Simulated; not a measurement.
# What Na3Be (built on the sites of a database entry of CaTl3) distorts into, part 2 of 3

Which phase does Na3Be (built on the sites of a database entry of CaTl3) fall into along its unstable mode, and how much energy does it gain?

DFT LDA, scalar-relativistic, plane waves, norm-conserving pseudopotentials.

So far, highest frequency on the path or at a solved wavevector (cm⁻¹): step 2 (phonons on a q mesh) 220. Also lowest frequency on the path (cm⁻¹): step 2 -24.4.

The structure was built from a prototype and need not be the compound's stable phase.

## Step 6: Relaxation from the frozen mode

Starting from the lowest point found, all atoms and the cell are let go, so that strain and other modes of the same symmetry can join in.

Input file input.yaml:

```yaml
crystal:
  lattice:
    - [4.5703379561, 4.5703379561, 0.0]
    - [4.5703379561, 0.0, 4.5703379561]
    - [4.5703379561, 0.0, -4.5703379561]
  atoms:
    - { symbol: Be, position: [0.0, 0.5, 0.5] }
    - { symbol: Be, position: [0.0, 0.0, 0.0] }
    - { symbol: Na, position: [0.5, 0.024068242, 0.475931758] }
    - { symbol: Na, position: [0.5, 0.475931758, 0.024068242] }
    - { symbol: Na, position: [0.0, 1.0, 0.5] }
    - { symbol: Na, position: [0.0, 0.5, 0.0] }
    - { symbol: Na, position: [0.5, 0.524068242, 0.524068242] }
    - { symbol: Na, position: [0.5, -0.024068242, -0.024068242] }
kpoints:
  mp_grid: { grid: [8, 8, 8] }
hamiltonian:
  xc: lda
  pseudopotentials: { kind: nc }
scf:
  occupations: { method: methfessel_paxton, width: 0.2 }
output:
  forces: true
  stress: true
  eigenvalues: true
relax:
  adjacent_minimum: "off"
  f_tol: 0.002
  max_steps: 120
  cell: { stress_tol: 0.03 }
```

Launch:

```console
dft run input.yaml --threads 8 --pin off --max-ram 14336MiB --backend cpu --events-out ev --progress --plain --runs-dir out
```

Numbers of over 12 decimals in the logs are rounded to 6 here.

Output:

```text
[...]
Crystal: 8 atoms, lattice volume = 190.930 Å³
Basis set: ecut = 1197.300995 eV, 18053 PW (Γ)
Bands: 39, of which v1, the nominal top of the filled ones, is band 31 counted from 1 (30 counted from 0)
Symmetry: 16 space group operations
[...]
k-points: 59 of 512
[...]
SCF iter   1: F=—  HF=-8195.853324 eV  |F-HF|=—  |Δ(HF+E_count)|=         —  Δρ=1.23e-2  dr2=1.93e-1  ethr=3.10e-3  ⟨swp⟩=9.8  Hψ=11046  notcnv=0
[...]
SCF iter   7: F=-8195.793559 eV  HF=-8195.793559 eV  |F-HF|=2.17e-8  |Δ(HF+E_count)|=   1.36e-7  S|Δr|=    0.00e0  Δρ=3.55e-6  dr2=4.93e-8  ethr=1.61e-10  ⟨swp⟩=11.8  Hψ=11403  notcnv=0
SCF 1 converged in 7 iterations: F = -8195.793559 eV  dr2 = 4.93e-8
relax step   1: F+E_penalty+E_count = -8195.79355899 eV  Δ(F+E_penalty+E_count) = +0.000e0 eV  max|allowed force component| = 2.040e-3 eV/Å  Δτ_max = 0.0000 Å  P = +0.056 GPa  Ω = 190.930 Å³  (7 SCF iters, dr2 threshold 1.00e-7 eV, accepted)
Crystal: 8 atoms, lattice volume = 191.281 Å³
Basis set: ecut = 1197.300995 eV, 18077 PW (Γ)
[...]
iter 1 solved again at ethr=1.25e-8 eV; its pass at ethr=3.10e-3 eV (dr2=7.76e-6 eV) is discarded
[...]
SCF iter   3: F=-8195.794476 eV  HF=-8195.794476 eV  |F-HF|=1.64e-8  |Δ(HF+E_count)|=   1.56e-7  S|Δr|=    0.00e0  Δρ=7.84e-6  dr2=6.82e-8  ethr=1.78e-10  ⟨swp⟩=5.5  Hψ=10249  notcnv=0
SCF 2 converged in 3 iterations: F = -8195.794476 eV  dr2 = 6.82e-8
relax step   2: F+E_penalty+E_count = -8195.79447591 eV  Δ(F+E_penalty+E_count) = -9.169e-4 eV  max|allowed force component| = 4.298e-3 eV/Å  Δτ_max = 0.0027 Å  P = +0.026 GPa  Ω = 191.281 Å³  energy of the carried Pulay correction = -1.746e-5 eV  (3 SCF iters, dr2 threshold 1.10e-7 eV, accepted)
Crystal: 8 atoms, lattice volume = 191.897 Å³
Basis set: ecut = 1197.300995 eV, 18063 PW (Γ)
[...]
SCF iter   5: F=-8195.797096 eV  HF=-8195.797096 eV  |F-HF|=2.23e-8  |Δ(HF+E_count)|=   7.48e-8  S|Δr|=    0.00e0  Δρ=3.98e-6  dr2=4.12e-8  ethr=8.23e-11  ⟨swp⟩=7.3  Hψ=9496  notcnv=0
SCF 3 converged in 5 iterations: F = -8195.797096 eV  dr2 = 4.12e-8
relax step   3: F+E_penalty+E_count = -8195.79709607 eV  Δ(F+E_penalty+E_count) = -2.620e-3 eV  max|allowed force component| = 1.187e-2 eV/Å  Δτ_max = 0.0401 Å  P = -0.004 GPa  Ω = 191.897 Å³  energy of the carried Pulay correction = -4.813e-5 eV  (5 SCF iters, dr2 threshold 5.11e-8 eV, accepted)
[... from here on, the SCF cycles and remarks between the steps are left out ...]
relax step   4: F+E_penalty+E_count = -8195.80065852 eV  Δ(F+E_penalty+E_count) = -3.562e-3 eV  max|allowed force component| = 1.028e-2 eV/Å  Δτ_max = 0.0995 Å  P = -0.017 GPa  Ω = 192.989 Å³  energy of the carried Pulay correction = -1.021e-4 eV  (7 SCF iters, dr2 threshold 8.81e-9 eV, accepted)
relax step   5: F+E_penalty+E_count = -8195.78749282 eV  Δ(F+E_penalty+E_count) = +1.317e-2 eV  max|allowed force component| = 5.838e-2 eV/Å  Δτ_max = 0.1947 Å  P = +0.048 GPa  Ω = 194.627 Å³  energy of the carried Pulay correction = -1.827e-4 eV  (7 SCF iters, dr2 threshold 8.98e-9 eV, rejected (line search))
relax step   6: F+E_penalty+E_count = -8195.80143874 eV  Δ(F+E_penalty+E_count) = -7.802e-4 eV  max|allowed force component| = 3.210e-3 eV/Å  Δτ_max = 0.0310 Å  P = +0.009 GPa  Ω = 193.085 Å³  energy of the carried Pulay correction = -1.069e-4 eV  (10 SCF iters, accepted)
relax step   7: F+E_penalty+E_count = -8195.80154010 eV  Δ(F+E_penalty+E_count) = -1.014e-4 eV  max|allowed force component| = 1.509e-3 eV/Å  Δτ_max = 0.0219 Å  P = +0.006 GPa  Ω = 193.381 Å³  energy of the carried Pulay correction = -1.215e-4 eV  (7 SCF iters, dr2 threshold 6.44e-10 eV, accepted)
relax step   8: F+E_penalty+E_count = -8195.80155164 eV  Δ(F+E_penalty+E_count) = -1.153e-5 eV  max|allowed force component| = 1.105e-4 eV/Å  Δτ_max = 0.0035 Å  P = -0.001 GPa  Ω = 193.412 Å³  energy of the carried Pulay correction = -1.230e-4 eV  (7 SCF iters, accepted)
relax step   9: F+E_penalty+E_count = -8195.80216042 eV  Δ(F+E_penalty+E_count) = -6.088e-4 eV  max|allowed force component| = 1.322e-4 eV/Å  Δτ_max = 0.0000 Å  P = +0.012 GPa  Ω = 193.412 Å³  stress off target by 3.67e-2 GPa  SCF on the basis re-selected at this cell (its energy is not comparable with the rows above)  (5 SCF iters)
relax step  10: F+E_penalty+E_count = -8195.80222251 eV  Δ(F+E_penalty+E_count) = -6.209e-5 eV  max|allowed force component| = 3.447e-4 eV/Å  Δτ_max = 0.0043 Å  P = +0.003 GPa  Ω = 193.568 Å³  energy of the carried Pulay correction = -8.216e-6 eV  (5 SCF iters, dr2 threshold 3.36e-9 eV, accepted)
relax step  11: F+E_penalty+E_count = -8195.80224511 eV  Δ(F+E_penalty+E_count) = -2.261e-5 eV  max|allowed force component| = 4.644e-5 eV/Å  Δτ_max = 0.0077 Å  P = -0.001 GPa  Ω = 193.701 Å³  energy of the carried Pulay correction = -1.555e-5 eV  (7 SCF iters, accepted)
[...]
SCF iter   1: F=—  HF=-8195.802485 eV  |F-HF|=—  |Δ(HF+E_count)|=         —  Δρ=6.44e-6  dr2=6.11e-9  ethr=2.90e-7  ⟨swp⟩=3.3  Hψ=16837  notcnv=0
eigensolver tolerance schedule: the retry pair's looser diagonalisation over-reported the residual by 29475.61 of it (diagonalisation noise at an unbounded share of the residual, at the tolerance the schedule requests for it); recorded, not acted on — ethr = c·dr2/N_el stays at c = 1.0e-1
[...]
SCF iter   2: F=—  HF=-8195.802261 eV  |F-HF|=—  |Δ(HF+E_count)|=   2.24e-4  S|Δr|=    0.00e0  Δρ=3.41e-6  dr2=2.07e-9  ethr=9.85e-12  ⟨swp⟩=3.5  Hψ=5620  notcnv=0
[...]
SCF iter   4: F=-8195.802261 eV  HF=-8195.802261 eV  |F-HF|=1.09e-11  |Δ(HF+E_count)|=  2.73e-11  S|Δr|=    0.00e0  Δρ=2.95e-7  dr2=2.58e-11  ethr=1.00e-12  ⟨swp⟩=7.6  Hψ=12292  notcnv=0
SCF 12 converged in 4 iterations: F = -8195.802261 eV  dr2 = 2.58e-11
relax step  12: F+E_penalty+E_count = -8195.80226106 eV  Δ(F+E_penalty+E_count) = -1.595e-5 eV  max|allowed force component| = 4.434e-5 eV/Å  Δτ_max = 0.0000 Å  P = -0.001 GPa  Ω = 193.701 Å³  stress off target by 1.12e-3 GPa  SCF on the basis re-selected at this cell (its energy is not comparable with the rows above)  (4 SCF iters)
[...]
SCF converged after 4 iterations
[...]
Free energy (F): -8195.802261 eV
[...]
Internal energy: -8195.799771 eV  (E = F + TS)
E sigma→0 (E₀):  -8195.801639 eV
Entropy (-TS):   -0.002490 eV (-0.311 meV/atom)
Fermi energy:    2.791135 eV
[...]
--- Forces (eV/Å), atoms counted from 1 ---
  atom   1  Be     0.00000000    -0.00000000     0.00000000
  atom   2  Be    -0.00000000     0.00000000     0.00000000
  atom   3  Na    -0.00000000     0.00000000    -0.00004434
  atom   4  Na     0.00000000    -0.00000000     0.00004434
  atom   5  Na    -0.00000000     0.00000000     0.00000000
  atom   6  Na     0.00000000    -0.00000000    -0.00000000
  atom   7  Na    -0.00004434    -0.00000000     0.00000000
  atom   8  Na     0.00004434     0.00000000     0.00000000
  max |Σ_I F_I| component: 1.60e-17 eV/Å
--- Stress (GPa, compression-positive) ---
       -0.000739      -0.000000      -0.000000
       -0.000000      -0.001124       0.000000
       -0.000000       0.000000      -0.000739
  P = ⅓ Tr σ = -0.0009 GPa (-0.009 kbar)
--- Band table (eV; the first three rows and the last of 59) ---
  k-point 0: bands = [... 27 lower, 1.1553, 2.6033, 2.6033, 2.6233, 3.5442, 3.7962, 4.0450, 4.1848, ... 4 higher]
  k-point 1: bands = [... 27 lower, 0.9700, 2.5391, 2.5952, 2.5990, 3.2221, 3.6058, 3.7862, 4.0177, ... 4 higher]
  k-point 2: bands = [... 27 lower, 0.4882, 2.3237, 2.5763, 2.6156, 2.7870, 3.4047, 3.5965, 3.8373, ... 4 higher]
  k-point 58: bands = [... 27 lower, 0.1782, 0.4524, 1.7892, 1.7892, 2.6748, 4.7412, 4.7412, 4.7537, ... 4 higher]
--- Relaxed structure (10 steps of the walk, 9 accepted, 2 SCFs on fresh bases) ---
  F+E_penalty+E_count = -8195.80226106 eV   max|allowed force component| = 4.434e-5 eV/Å   (the final SCF, on the basis selected at the relaxed cell)
  cell:  # Å, volume = 193.7013 Å³
    - [4.494300, 4.794889, 0.0]
    - [4.494300, 0, 4.494300]
    - [4.494300, 0, -4.494300]
  atoms:
    - { symbol: Be, position: [0, 0.500000, 0.500000] }
    - { symbol: Be, position: [0, 0, 2.0757259310739234e-19] }
    - { symbol: Na, position: [0.5, 0.046360, 0.453640] }
    - { symbol: Na, position: [0.5, 0.453640, 0.046360] }
    - { symbol: Na, position: [0, 1.000000, 0.500000] }
    - { symbol: Na, position: [0, 0.500000, 0.0] }
    - { symbol: Na, position: [0.5, 0.546360, 0.546360] }
    - { symbol: Na, position: [0.5, -0.046360, -0.046360] }
```

Run time: 1.9 min. Hardware: 8 threads of Arm Neoverse V2, shared host; peak memory 2.2 GiB.

Step by step:

```
step  energy less that of the first step (eV)  largest force component (eV/Å)  pressure (GPa)  volume (Å³)
   1                                   0.0000                          0.0020            0.06       190.93
   2                                  -0.0009                          0.0043            0.03       191.28
   3                                  -0.0035                          0.0119            0.00       191.90
   4                                  -0.0071                          0.0103           -0.02       192.99
   5                                   0.0061                          0.0584            0.05       194.63
   6                                  -0.0079                          0.0032            0.01       193.08
   7                                  -0.0080                          0.0015            0.01       193.38
   8                                  -0.0080                          0.0001            0.00       193.41
  9*                                  -0.0086                          0.0001            0.01       193.41
  10                                  -0.0087                          0.0003            0.00       193.57
  11                                  -0.0087                          0.0000            0.00       193.70
 12*                                  -0.0087                          0.0000            0.00       193.70
```

Relaxation steps marked * repeat the geometry before them on a plane-wave basis chosen anew for their cell, so energy and pressure can jump there. Relaxation step 5 was tried and not accepted.

The run keeps the 16 symmetry operations that it works with, so distortions that break them were not tested.

```
conventional cell, symmetrised  before  after  change
                         a (Å)   6.463  6.356  -1.7 %
                         b (Å)   6.463  6.356  -1.7 %
                         c (Å)   9.141  9.590  +4.9 %
              volume (Å³/atom)   23.87  24.21  +1.5 %
```

The atoms that moved most (Å, as changes of fractional coordinates times the final cell):

```
atom      dx     dy      dz  length
 Na3   0.000  0.000   0.200   0.200
 Na4   0.000  0.000  -0.200   0.200
 Na8  -0.200  0.000   0.000   0.200
 Na7   0.200  0.000   0.000   0.200
```

This step gave:

- pressure: -8.67e-4 GPa
- volume per atom: 24.21 Å³

The distorted start has space group I4/mcm; the relaxation ends in I4/mcm.

## Step 7: The new phase in its own primitive cell

The relaxed structure is symmetrised, reduced to its primitive cell and relaxed tightly, as its phonons need.

input.yaml, the sections that differ from step 6:

```yaml
crystal:
  lattice:
    - [-3.177949847, 3.177949847, 4.794888559]
    - [3.177949847, -3.177949847, 4.794888559]
    - [3.177949847, 3.177949847, -4.794888559]
  atoms:
    - { symbol: Be, position: [0.25, 0.75, 0.5] }
    - { symbol: Be, position: [0.75, 0.25, 0.5] }
    - { symbol: Na, position: [0.2963601663, 0.2036398337, 0.5] }
    - { symbol: Na, position: [0.7036398337, 0.7963601663, 0.5] }
    - { symbol: Na, position: [0.25, 0.25, 0.0] }
    - { symbol: Na, position: [0.75, 0.75, 0.0] }
    - { symbol: Na, position: [0.2036398337, 0.7036398337, 0.9072796674] }
    - { symbol: Na, position: [0.7963601663, 0.2963601663, 0.0927203326] }
relax:
  adjacent_minimum: "off"
  f_tol: 0.001
  max_steps: 60
  cell: { stress_tol: 0.01 }
# kpoints, hamiltonian, scf, output: as in step 6
```

Output:

```text
[...]
Crystal: 8 atoms, lattice volume = 193.701 Å³
Basis set: ecut = 1197.300995 eV, 18275 PW (Γ)
Bands: 39, of which v1, the nominal top of the filled ones, is band 31 counted from 1 (30 counted from 0)
Symmetry: 16 space group operations
[...]
k-points: 59 of 512
[...]
atoms:
    - { symbol: Be, position: [0.250000, 0.75, 0.5] }
    - { symbol: Be, position: [0.75, 0.250000, 0.5] }
    - { symbol: Na, position: [0.2963601663, 0.203640, 0.5] }
    - { symbol: Na, position: [0.7036398337, 0.7963601663, 0.5] }
    - { symbol: Na, position: [0.25, 0.25, 0.0] }
    - { symbol: Na, position: [0.75, 0.75, 0.0] }
    - { symbol: Na, position: [0.203640, 0.703640, 0.9072796674] }
    - { symbol: Na, position: [0.7963601663, 0.296360, 0.092720] }
[key lines of the parts left out:]
SCF converged after 8 iterations
Free energy (F): -8195.802257 eV
Fermi energy:    2.791135 eV
P = ⅓ Tr σ = -0.0009 GPa (-0.009 kbar)
```

Wall time 22 s (8 threads); peak memory 2.2 GiB; 2.8 min of CPU time.

Little changed from the start: no atom moved by 0.005 Å and no cell edge by 0.1 %.

This step gave:

```
pressure : -8.84e-4 GPa
```

The largest force component left is 0.015 meV/Å and the pressure is -0.001 GPa, within the tolerances set. The cell now holds 24.21 Å³/atom.

(Continued in part 3 of 3.)

[Logs are printed without paths, hosts, clocks, repeated set-up lines and the standing remarks that a program may print on its own settings, such as how far it seeks lower states.]

[Hosts, paths, dates, database ids (printed as entryN), source tags and the programs' standing remarks are cut or masked in the printed files.]
